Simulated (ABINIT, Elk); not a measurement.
An ABINIT input for a self-consistent single point of RbPdF3 (Pm-3m, 5 atoms in the cell) (DFT, LDA (PW92), plane waves, PAW (JTH v2.0 LDA PAW)):

```
# RbPdF3, JTH v2.0 LDA PAW
pp_dirpath "./"
pseudos "Rb.LDA_PW-JTH.xml, Pd.LDA_PW-JTH.xml, F.LDA_PW-JTH.xml"
acell 3*1.0 Angstrom
rprim
         4.3456800000    0.0000000000    0.0000000000
         0.0000000000    4.3456800000    0.0000000000
         0.0000000000    0.0000000000    4.3456800000
natom 5
ntypat 3
znucl 37 46 9
typat 1 2 3 3 3
xred
         0.5000000000    0.5000000000    0.5000000000
         0.0000000000    0.0000000000    0.0000000000
         0.0000000000    0.5000000000    0.0000000000
         0.5000000000    0.0000000000    0.0000000000
         0.0000000000    0.0000000000    0.5000000000
ecut 48 Ry
pawecutdg 96 Ry
pawxcdev 0
ixc 7
occopt 3
tsmear 0.1 eV
nband 31
kptopt 1
ngkpt 10 10 10
nshiftk 1
shiftk 0 0 0
nstep 50
tolvrs 1.0e-10
prtwf 0
prtden 0
```

Q: Give the Elk input for the same structure, mesh, smearing and functional.

A: One input that does it (others would too):

```
tasks
  0

tforce
  .true.

rgkmax
  7.5

gmaxvr
  18.0

lmaxapw
  10

lmaxo
  8

nxlo
  2

lorbcnd
  .true.

lradstp
  2

nrmtscf
  2.0

lmaxi
  4

swidth
  0.00367493

maxscl
  100

avec
    8.2121450253    0.0000000000    0.0000000000
    0.0000000000    8.2121450253    0.0000000000
    0.0000000000    0.0000000000    8.2121450253

sppath
  'species/'

atoms
  3
  'Rb.in'
  1
  0.5000000000  0.5000000000  0.5000000000    0.0 0.0 0.0
  'Pd.in'
  1
  0.0000000000  0.0000000000  0.0000000000    0.0 0.0 0.0
  'F.in'
  3
  0.0000000000  0.5000000000  0.0000000000    0.0 0.0 0.0
  0.5000000000  0.0000000000  0.0000000000    0.0 0.0 0.0
  0.0000000000  0.0000000000  0.5000000000    0.0 0.0 0.0

ngridk
  10 10 10
```

Basis, cutoffs, solver keys and any potentials are the target program's own. This input uses DFT, LDA (PW92), all-electron FP-LAPW, Elk's shipped species files, APW+lo basis with extra local orbitals. LDA parametrisations can differ slightly between programs.

The starting cell comes from a database of computed structures (which also holds hypothetical and non-ambient phases and stackings), without a prior relaxation at this level.
